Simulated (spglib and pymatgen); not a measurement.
```cif
data_Pt6Y10
_chemical_formula_sum 'Y10 Pt6'
_space_group_name_H-M_alt 'P63/mcm'
_space_group_IT_number 193
_space_group_name_Hall '-P 6c 2'
_cell_length_a 8.45365
_cell_length_b 8.45365
_cell_length_c 6.18853
_cell_angle_alpha 90.000
_cell_angle_beta 90.000
_cell_angle_gamma 120.000
loop_
_atom_site_label
_atom_site_type_symbol
_atom_site_symmetry_multiplicity
_atom_site_Wyckoff_symbol
_atom_site_fract_x
_atom_site_fract_y
_atom_site_fract_z
_atom_site_occupancy
Y1 Y 4 d 0.33333 0.66667 0.00000 1
Y2 Y 6 g 0.24781 0.24781 0.25000 1
Pt1 Pt 6 g 0.60556 0.60556 0.25000 1
```

Task: List the strongest reflections for neutron radiation (λ = 1.5401 Å).

Result: Simulated powder pattern, neutron, λ = 1.5401 Å (kinematic, ideal powder, no thermal factors, coherent scattering alone; the 30 strongest lines at most, above 1 %, up to 2θ = 90°):

| 2θ (°) | I/Imax (%) | hkl |
|---|---|---|
| 28.82 | 21 | (0002) |
| 32.32 | 22 | (2 1 -3 0) |
| 35.50 | 100 | (2 1 -3 1) |
| 35.93 | 81 | (1 1 -2 2) |
| 36.79 | 48 | (3 0 -3 0) |
| 38.04 | 12 | (2 0 -2 2) |
| 47.05 | 27 | (3 1 -4 1) |
| 52.37 | 24 | (2 2 -4 2) |
| 55.50 | 46 | (2 1 -3 3) |
| 56.73 | 15 | (3 2 -5 1) |
| 58.53 | 15 | (4 0 -4 2) |
| 59.70 | 20 | (0004) |
| 62.89 | 18 | (3 2 -5 2)+(2 2 -4 3) |
| 63.46 | 11 | (5 0 -5 0) |
| 64.30 | 17 | (3 1 -4 3) |
| 67.64 | 17 | (4 2 -6 0) |
| 68.19 | 15 | (3 3 -6 1) |
| 69.53 | 12 | (2 1 -3 4) |
| 69.54 | 17 | (4 2 -6 1) |
| 71.16 | 42 | (5 0 -5 2) |
| 72.22 | 32 | (3 0 -3 4) |
| 72.49 | 11 | (3 2 -5 3) |
| 73.55 | 12 | (5 1 -6 1) |
| 82.88 | 12 | (3 3 -6 3) |
| 83.91 | 10.0 | (5 2 -7 1) |
| 84.16 | 14 | (4 2 -6 3) |
| 85.44 | 12 | (6 0 -6 2) |
| 85.93 | 26 | (2 1 -3 5) |
| 87.22 | 14 | (6 1 -7 0) |
| 87.97 | 10 | (5 1 -6 3) |

Coordinates from mp-1178745 of the Materials Project (computed, not measured). Worked out with spglib and pymatgen to 0.01 Å.
